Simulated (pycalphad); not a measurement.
All values are pycalphad results on the COST 507 light-alloy database (1999) (1 atm), not direct measurements. No gas phase is included, though pure Mg would boil below 1377 °C. The data set is of 1999 and partly superseded. The system is extrapolated from its subsystems; higher-order compounds may be missing. Kinetics are ignored, which matters at the lower temperatures.

Problem. How does the equilibrium phase assembly of Mg-1.13Al-8.34Cr (at.%) change on cooling from 1377 °C to 97 °C?

Solution. 
| T (°C) | phases above | phases below |
|---|---|---|
| 648.7 | bcc + liquid | bcc + hcp + liquid |
| 648.5 | bcc + hcp + liquid | bcc + hcp |
Changes were sought between steps of 40 K, so a narrower field can be missed. At the top of the range, 1377 °C, the alloy is not yet fully liquid: it holds liquid + bcc.
